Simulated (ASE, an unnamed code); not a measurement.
A thermal frame of Al (fcc), cell Al108, started from the crystal [in the CHGNet run: it stayed crystalline; mean temperature 296 K (target 300 K); density 2.54 g/cm³, volume +6 % from the start crystal's], from MD with the machine-learned potential CHGNet 0.3.0 in ASE at 300 K. Method: PBE (plane waves, PAW; the unnamed code).

* **plane-wave cutoff**: 420 eV
* **k-points**: one point, (1/4, 1/4, 1/4)
* **Fermi-Dirac width**: 0.086 eV
* **spin**: not polarised; no spin-orbit coupling

A check of the k-sampling: on the last frame of the same run a denser mesh moved the PBE forces by 0.035 eV/Å rms, the static pressure by 0.08 GPa and the free energy by -4 meV/atom. CHGNet's forces on these frames are only 0.55 times the DFT ones, so the atoms are displaced more than DFT's own dynamics would at this temperature.

```xyz
108
Lattice="12.3990 0.0000 0.0000 0.0000 12.3990 0.0000 0.0000 0.0000 12.3990" Properties=species:S:1:pos:R:3:forces:R:3 pbc="T T T"
Al    0.2479    0.1314    0.1662  -0.486   0.016  -0.263
Al   -0.0524    1.9073    2.1815   0.672   1.303   0.033
Al    2.1423   -0.0005    2.1820   0.162   0.196  -0.103
Al    2.3119    2.2580   -0.0922  -0.276   0.368   0.426
Al    0.0916    0.0805    4.0767  -0.245   0.029   0.310
Al    0.0556    2.1520    6.0305  -0.181   0.344   0.024
Al    2.0094    0.1557    6.0863   0.155  -0.220   0.493
Al    2.2672    1.9841    4.1501  -0.289   0.501  -0.043
Al    0.1577    0.0274    8.5823  -0.160   0.265  -1.032
Al    0.2013    2.0294   10.3262   0.110   0.751   0.670
Al    2.1050    0.0759   10.5284   0.179   0.292  -0.642
Al    1.7546    2.1637    8.0887   0.746   0.297   0.349
Al    0.3373    4.2724   -0.0640  -0.125  -0.470   0.619
Al    0.1997    6.4371    1.9008  -0.055  -0.174   0.045
Al    1.9116    4.0094    2.3320   0.153  -0.031  -0.831
Al    2.4795    6.7676   -0.1043  -0.203  -0.834   0.343
Al    0.0441    4.2692    4.2743  -0.314  -0.190  -0.270
Al   -0.3766    6.3032    6.1522   0.546   0.006   0.552
Al    2.0079    4.2246    6.2717   0.290   0.282  -0.214
Al    2.2571    6.1419    4.0390  -0.783   0.665   0.028
Al   -0.0240    4.4746    8.2532   0.059  -0.156   0.244
Al    0.3235    6.2747   10.6780  -0.278   0.761  -0.550
Al    2.3294    4.4748   10.2681  -0.566  -0.421  -0.139
Al    1.9300    6.5991    8.3703   0.401  -0.642  -0.490
Al    0.4845    8.6450    0.1480  -1.265  -0.618  -0.338
Al    0.1111   10.4378    2.3060  -0.146  -0.422  -0.755
Al    2.3403    8.5277    2.0484  -0.222  -0.537   0.389
Al    2.0923   10.6124   -0.0090   0.601  -0.119   0.192
Al    0.0303    8.1302    4.2475   0.480   0.774  -0.492
Al   -0.0221   10.7521    6.0961  -0.297  -0.691   0.343
Al    1.9628    8.5013    6.1833   0.344  -0.332   0.144
Al    1.9668   10.3399    4.2311   0.696   0.170  -0.174
Al    0.0571    8.4216    8.1565  -0.629   0.293   0.250
Al    0.1416   10.4917   10.3875   0.028  -0.620  -0.023
Al    2.3665    8.5723   10.2691  -0.515   0.022  -0.124
Al    1.9927   10.5187    8.1992   0.224  -0.403   0.082
Al    4.1463    0.2756   -0.1275   0.276  -0.595   0.274
Al    4.1698    1.9759    2.1306  -0.037   0.462  -0.074
Al    6.2862    0.1644    2.0139   0.163  -0.130   0.137
Al    5.9778    2.1464   -0.1558   0.528   0.360  -0.256
Al    4.2005   -0.0270    4.2245  -0.204  -0.035  -0.941
Al    4.1853    1.9156    6.1771  -0.165   0.884   0.261
Al    6.1010    0.0446    6.0722   0.631   0.519   0.756
Al    6.3192    2.2965    4.3445  -0.070  -0.528  -0.654
Al    3.7764    0.1261    8.3401   0.569   0.337  -0.050
Al    3.9715    2.4022   10.0821   0.341  -0.450  -0.106
Al    6.1544   -0.0167   10.2325   0.365   0.470   0.143
Al    6.1886    2.1413    8.3427  -0.168  -0.102  -0.094
Al    4.3120    4.6114   -0.1561  -0.061  -0.492   0.095
Al    4.3061    6.2193    2.1080  -0.074   0.237  -0.579
Al    6.3059    3.9638    1.8491  -0.416   0.395   0.286
Al    6.3413    6.4518   -0.3292  -0.419  -0.353   0.886
Al    4.1587    4.3395    3.9826   0.365  -0.982   0.224
Al    4.0312    6.5317    6.0293  -0.081  -0.330   0.511
Al    6.1888    4.4991    5.8506  -0.035  -0.279   1.096
Al    6.1395    6.4885    4.2063   0.102   0.051  -0.364
Al    4.3454    4.3365    7.8121  -0.473  -0.160   0.364
Al    4.1569    6.3668   10.0113   0.386   0.255   0.154
Al    6.1224    4.3862    9.9892  -0.122  -0.566   0.353
Al    6.2233    6.4780    8.0340   0.130  -0.646   0.267
Al    4.3684    8.5912   -0.1644  -0.113  -0.484   0.387
Al    4.1360   10.4780    1.7257   0.827   0.661   0.687
Al    6.0602    8.3918    1.9123   0.282   0.520   0.106
Al    6.5775   10.5163   -0.1059  -0.457   0.057   0.209
Al    4.2644    8.4770    4.0384  -0.386   0.466   0.105
Al    4.0754   10.5780    6.2351  -0.257  -0.585  -0.058
Al    6.1601    8.4258    6.1298   0.101   0.464  -0.467
Al    6.3174   10.5718    4.1733  -0.166  -0.494  -0.650
Al    4.3180    8.3805    8.1373  -1.072   0.019   0.088
Al    4.2746   10.4359   10.4289  -0.298   0.659  -0.212
Al    6.1693    8.3660   10.3203   0.665   0.178  -0.695
Al    5.9055   10.4201    8.3259   0.832   0.739  -0.437
Al    8.6036   -0.0072    0.0698  -0.475   0.365  -0.061
Al    8.3970    2.2007    2.1518  -0.234  -0.276  -0.352
Al   10.5453    0.0587    2.0276  -0.343  -0.584  -0.318
Al   10.6098    2.1605   -0.0032  -0.191   0.281   0.013
Al    8.7247   -0.1287    3.9561  -0.876   0.266   0.682
Al    8.1789    2.2724    6.4366   0.170  -0.220  -0.415
Al   10.4747    0.4188    6.3714  -0.593  -0.288  -0.145
Al   10.1904    2.0992    4.1164   0.574   0.524   0.403
Al    8.2336    0.1712    8.3351   0.101  -0.195  -0.044
Al    8.3431    2.1919   10.5241  -0.205  -0.422   0.035
Al   10.5523   -0.0056   10.4150  -0.425   0.194   0.180
Al   10.5045    2.1174    8.6855  -0.191   0.248  -0.704
Al    8.4248    4.2506   -0.0878  -0.251  -0.174   0.440
Al    7.7592    6.3836    2.0999   0.901  -0.394  -0.424
Al   10.1340    4.5831    1.9682   0.451  -0.431   0.279
Al   10.3782    6.5523    0.0476   0.167  -0.461  -0.273
Al    8.2410    4.3525    4.1743   0.508   0.112  -0.226
Al    8.3787    6.3862    6.2509  -0.281  -0.127  -0.566
Al   10.3020    4.1532    6.3137  -0.055  -0.191  -0.220
Al   10.4909    6.4515    3.8919  -0.815  -0.566   0.287
Al    8.5201    4.0484    8.4685  -0.417  -0.006  -0.294
Al    8.2004    5.9477   10.3293   0.685   1.179  -0.430
Al   10.6432    4.4725   10.4397  -0.132  -0.355  -0.014
Al   10.0309    6.3404    8.2995   0.653   0.325   0.114
Al    8.3755    8.3862   -0.1699  -0.013  -0.031  -0.029
Al    8.2870   10.3209    2.1348  -0.197   0.117  -0.456
Al   10.1885    8.3549    1.9910   0.422   0.127  -0.119
Al   10.5116   10.3670   -0.1622   0.106  -0.141   0.475
Al    8.2163    8.3080    4.0971   0.137   0.115   0.229
Al    8.0805   10.6443    6.2284   0.701  -0.197   0.110
Al   10.2915    8.4804    6.2054  -0.197   0.310   0.055
Al   10.4266   10.1580    3.9702   0.038   0.277   0.610
Al    7.9588    8.5865    8.1113   0.829  -0.264   0.297
Al    8.4380   10.3284   10.1552  -0.012   0.139   0.094
Al   10.6575    8.2067   10.2840  -0.318   0.305  -0.135
Al   10.4893   10.6649    8.1243  -0.519  -0.539   0.117
```

```
Item                                                                                       Value
---------------------------------------------------------------------------  -------------------
free energy on this k-sampling (the code's own zero, frozen cores included)          -58039.5 eV
static pressure (no kinetic part)                                                      -1.50 GPa
rms force component                                                                   0.427 eV/Å
largest force                                                                1.47 eV/Å on atom 2
```
